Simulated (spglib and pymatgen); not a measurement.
```cif
data_C16Nb64Rh32
_chemical_formula_sum 'Nb64 Rh32 C16'
_space_group_name_H-M_alt 'Fd-3m :1'
_space_group_IT_number 227
_space_group_name_Hall 'F 4d 2 3 -1d'
_cell_length_a 11.98876
_cell_length_b 11.98876
_cell_length_c 11.98876
_cell_angle_alpha 90.000
_cell_angle_beta 90.000
_cell_angle_gamma 90.000
loop_
_atom_site_label
_atom_site_type_symbol
_atom_site_symmetry_multiplicity
_atom_site_Wyckoff_symbol
_atom_site_fract_x
_atom_site_fract_y
_atom_site_fract_z
_atom_site_occupancy
Nb1 Nb 16 c 0.12500 0.12500 0.12500 1
Nb2 Nb 48 f 0.00000 0.00000 0.31718 1
Rh1 Rh 32 e 0.33745 0.33745 0.33745 1
C1 C 16 d 0.62500 0.62500 0.62500 1
```

Which lines does a powder of this crystal give with Ag Kα radiation (λ = 0.560885 Å)?

Simulated powder pattern, Ag Kα, λ = 0.560885 Å (kinematic, ideal powder, no thermal factors, no anomalous dispersion; the 30 strongest lines at most, above 1 %, up to 2θ = 30°):

```tsv
2θ (°)	d (Å)	I/Imax (%)	hkl
4.64	6.922	3.9	(111)
9.30	3.461	1.7	(222)
10.74	2.997	1.3	(400)
11.70	2.750	6.6	(331)
13.16	2.447	30	(422)
13.96	2.307	100	(511)+(333)
15.21	2.119	24	(440)
15.91	2.026	5.0	(531)
16.14	1.998	9.9	(442)
17.85	1.807	3.0	(622)
18.65	1.730	4.6	(444)
19.23	1.679	4.6	(711)+(551)
20.16	1.602	2.4	(642)
20.70	1.561	4.7	(731)+(553)
21.57	1.499	1.3	(800)
22.08	1.465	2.0	(733)
22.90	1.413	36	(660)+(822)
23.38	1.384	9.4	(555)+(751)
23.53	1.375	2.1	(662)
24.15	1.340	1.1	(840)
24.61	1.316	4.7	(753)+(911)
24.76	1.308	7.4	(842)
26.92	1.205	23	(933)+(755)
27.60	1.176	3.3	(10 2 0)+(862)
28.01	1.159	3.1	(951)+(773)
28.14	1.154	6.3	(10 2 2)+(666)
```

Coordinates from mp-1194192 of the Materials Project (computed, not measured). By spglib and pymatgen, symprec 0.01 Å.
